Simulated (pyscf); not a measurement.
PySCF, gas phase, ωB97X-D3(BJ)/def2-SVP geometries. Correlated levels are frozen-core, on RHF or UHF. ΔMP2 is the change of the MP2 total energy from the triple- to the quadruple-zeta basis.

**Question.** Estimate by transition-state theory (the high-pressure limit) the rate constant of H₃C–CH=C=O (SMILES CC=C=O) → H₂C=CH–CH=O (SMILES C=CC=O) (singlet surface; C–H broken, C–H formed) at 900 K, with CCSD(T)/def2-TZVPP + ΔMP2(QZVPP) energies (ideal gas, 1 atm, RRHO with modes under 100 cm⁻¹ raised to 100, one conformer, R ln 2 for rigid chiral ones; no tunnelling).

**Answer.** The electronic barrier is 74.8 kcal/mol and the thermal terms add -0.9, so ΔG‡ = 73.9 kcal/mol. With k_BT/h = 1.88e+13 s⁻¹ and RT = 1.788 kcal/mol, k = 2.2e-05 s⁻¹, a half-life of 3.2e+04 s through this channel alone. Wigner's tunnelling factor for 1873i cm⁻¹ would be 1.37. A shift of 1 kcal/mol in the barrier changes k by a factor 1.7. This is the saddle that the search found; another between the same sides may lie lower. The CCSD(T) − MP2 part came from the unnamed code, without density fitting, on the same reference.
